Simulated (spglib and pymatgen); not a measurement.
Simulated powder pattern, Co Kα, λ = 1.79026 Å (kinematic, ideal powder, no thermal factors, no anomalous dispersion; the 14 strongest lines at most, above 1 %, up to 2θ = 90°):

```csv
2θ (°),I/Imax (%)
23.09,20
29.41,29
30.13,57
31.16,100
32.55,18
35.07,22
38.01,62
38.75,31
39.45,28
42.90,20
53.25,21
56.49,22
60.92,16
62.09,24
```

Task: Which structure gives this pattern?
(A) Na(WO3)2, Fm-3m (No. 225), a = b = c = 7.6821 Å, α = β = γ = 90.00°
(B) Nd2WO6, P2₁2₁2₁ (No. 19), a = 5.3962 Å, b = 9.3168 Å, c = 10.1997 Å, α = β = γ = 90.00°
(C) W(OF)2, Pmc2₁ (No. 26), a = 6.5142 Å, b = 3.8813 Å, c = 7.6706 Å, α = β = γ = 90.00°
(D) Nd(SeO4)3, P6₃/m (No. 176), a = b = 9.7006 Å, c = 6.3207 Å, α = β = 90.00°, γ = 120.00°

Result: B, Nd2WO6, P2₁2₁2₁ (No. 19), a = 5.3962 Å, b = 9.3168 Å, c = 10.1997 Å, α = β = γ = 90.00°

Other candidates: W(OF)2, DFT-relaxed, Materials Project mp-759764; Na(WO3)2, DFT-relaxed, Materials Project mp-37307; Nd(SeO4)3, DFT-relaxed, Materials Project mp-1198525.

Structure: Materials Project mp-18057, relaxed with DFT. Worked out with spglib and pymatgen to 0.01 Å.
